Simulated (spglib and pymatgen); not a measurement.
Consider the following.

```cif
data_Cr2Cs4F12Na2
_chemical_formula_sum 'Cs4 Na2 Cr2 F12'
_space_group_name_H-M_alt 'P 1'
_space_group_IT_number 1
_cell_length_a 10.95878
_cell_length_b 10.95878
_cell_length_c 10.95878
_cell_angle_alpha 33.733
_cell_angle_beta 33.733
_cell_angle_gamma 33.733
loop_
_space_group_symop_operation_xyz
  'x, y, z'
loop_
_atom_site_label
_atom_site_type_symbol
_atom_site_fract_x
_atom_site_fract_y
_atom_site_fract_z
_atom_site_occupancy
Cs1 Cs 0.71799 0.71799 0.71799 1
Cs2 Cs 0.28201 0.28201 0.28201 1
Cs3 Cs 0.87194 0.87194 0.87194 1
Cs4 Cs 0.12806 0.12806 0.12806 1
Na1 Na 0.40322 0.40322 0.40322 1
Na2 Na 0.59678 0.59678 0.59678 1
Cr1 Cr 0.00000 0.00000 0.00000 1
Cr2 Cr 0.50000 0.50000 0.50000 1
F1 F 0.18308 0.18308 0.74219 1
F2 F 0.81692 0.81692 0.25781 1
F3 F 0.74219 0.18308 0.18308 1
F4 F 0.25781 0.81692 0.81692 1
F5 F 0.18308 0.74219 0.18308 1
F6 F 0.81692 0.25781 0.81692 1
F7 F 0.39611 0.39611 0.82202 1
F8 F 0.60389 0.60389 0.17798 1
F9 F 0.82202 0.39611 0.39611 1
F10 F 0.17798 0.60389 0.60389 1
F11 F 0.39611 0.82202 0.39611 1
F12 F 0.60389 0.17798 0.60389 1
```

Problem. Reduce this cell to its standard setting and name the space group.

Solution. Trigonal, point group -3m, Pearson symbol hR20; the primitive cell holds 20 atoms. Sites, in one of the equivalent choices of origin:

Space group R-3m, hexagonal axes (No. 166); a = 6.359 Å, b = 6.359 Å, c = 30.976 Å, α = 90.00°, β = 90.00°, γ = 120.00°

```
atom  site  symmetry       x       y       z
----  ----  --------  ------  ------  ------
Cs      6c        3m  0.0000  0.0000  0.2820
Cs      6c        3m  0.0000  0.0000  0.1281
Na      6c        3m  0.0000  0.0000  0.4032
Cr      3a       -3m  0.0000  0.0000  0.0000
Cr      3b       -3m  0.0000  0.0000  0.5000
F      18h        .m  0.1470  0.2939  0.0361
F      18h        .m  0.0494  0.5247  0.1286
```

The structure is the DFT-relaxed one (GGA, GGA+U or r2SCAN) of Materials Project entry mp-557047. Worked out with spglib and pymatgen to 0.01 Å.
